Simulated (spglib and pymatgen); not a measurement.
```cif
data_Cs6Ge3O36Te9
_chemical_formula_sum 'Cs6 Ge3 Te9 O36'
_space_group_name_H-M_alt 'R-3m :H'
_space_group_IT_number 166
_space_group_name_Hall '-R 3 2"'
_cell_length_a 7.18995
_cell_length_b 7.18995
_cell_length_c 17.02369
_cell_angle_alpha 90.000
_cell_angle_beta 90.000
_cell_angle_gamma 120.000
loop_
_atom_site_label
_atom_site_type_symbol
_atom_site_symmetry_multiplicity
_atom_site_Wyckoff_symbol
_atom_site_fract_x
_atom_site_fract_y
_atom_site_fract_z
_atom_site_occupancy
Cs1 Cs 6 c 0.00000 0.00000 0.37175 1
Ge1 Ge 3 a 0.00000 0.00000 0.00000 1
Te1 Te 9 d 0.50000 0.50000 0.50000 1
O1 O 18 h 0.12988 0.25975 0.19363 1
O2 O 18 h 0.25542 0.12771 0.06025 1
```

Problem. With the formal charges Cs +1, Ge +4, Te +6, O -2, give the electrostatic site potentials and the Ewald energy per formula unit.

Solution. Ewald energy -970.25 eV per Cs2Ge(TeO4)3 (-93615 kJ/mol). Potentials: Cs (6c) -13.09 V, Ge (3a) -47.66 V, Te (9d) -58.86 V, O (18h at 0.130, 0.260, 0.194) 29.31 V, O (18h at 0.255, 0.128, 0.060) 26.04 V (zero of potential: the cell average). This is the point-charge term alone, without repulsion, polarisation or covalency.

Coordinates from mp-1226191 of the Materials Project (computed, not measured). Worked out with spglib and pymatgen to 0.01 Å.
